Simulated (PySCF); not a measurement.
Si(Cl)2(Br)(Me) (CH3BrCl2Si), SMILES C[Si](Cl)(Cl)Br. Atoms are numbered in the order given.

```xyz
8

C     -0.7929    -2.1227     0.0000
Si    -0.4854    -0.2917     0.0000
Cl    -1.3271     0.5780    -1.6701
Cl    -1.3271     0.5780     1.6701
Br     1.6926     0.1327     0.0000
H     -0.3457    -2.5798    -0.8960
H     -0.3457    -2.5798     0.8960
H     -1.8764    -2.3194     0.0000
```
Charge 0, spin multiplicity 1.

Geometry optimised at TPSSh-D3(BJ)/def2-SVP.

The numbers are results of PySCF 2.14.0 with TDA-PBE0/def2-SVPD, not measurements.

Vertical excitations. Gas-phase values at a fixed geometry. State labels are in the subgroup Cs.

**Question.** Give excitation energies, oscillator strengths and character. (Estimate from the structure and the level; the computed values follow.)

**Answer.** 
| state | symmetry | energy (eV) | λ (nm) | f | main pairs |
|---|---|---|---|---|---|
| S1 | A" | 6.73 | 184 | 0.011 | HOMO→LUMO 97 % |
| S2 | A' | 6.82 | 182 | 0.025 | HOMO−1→LUMO 95 % |
| S3 | A' | 7.46 | 166 | 0.054 | HOMO−2→LUMO 91 % |
| S4 | A" | 7.50 | 165 | 0.028 | HOMO−3→LUMO 93 % |
| S5 | A" | 7.78 | 159 | 0.004 | HOMO−4→LUMO 45 %, HOMO→LUMO+1 28 %, HOMO→LUMO+3 14 %, HOMO−1→LUMO+2 9 % |
| S6 | A" | 7.88 | 157 | 0.012 | HOMO−1→LUMO+2 86 % |
| S7 | A' | 7.91 | 157 | 0.015 | HOMO→LUMO+2 63 %, HOMO−1→LUMO+3 20 %, HOMO−1→LUMO+1 11 % |
| S8 | A" | 7.98 | 155 | 0.003 | HOMO−4→LUMO 46 %, HOMO→LUMO+1 27 %, HOMO→LUMO+3 20 % |
| S9 | A' | 8.03 | 154 | 0.027 | HOMO−5→LUMO 85 % |
| S10 | A" | 8.10 | 153 | 0.015 | HOMO→LUMO+3 58 %, HOMO→LUMO+1 36 % |
| T1 | A" | 6.24 | 199 | 0 | HOMO→LUMO 93 % |
| T2 | A' | 6.29 | 197 | 0 | HOMO−1→LUMO 93 % |
| T3 | A' | 6.89 | 180 | 0 | HOMO−2→LUMO 86 % |
| T4 | A" | 7.01 | 177 | 0 | HOMO−3→LUMO 85 % |
Triplets are in the Tamm–Dancoff approximation.
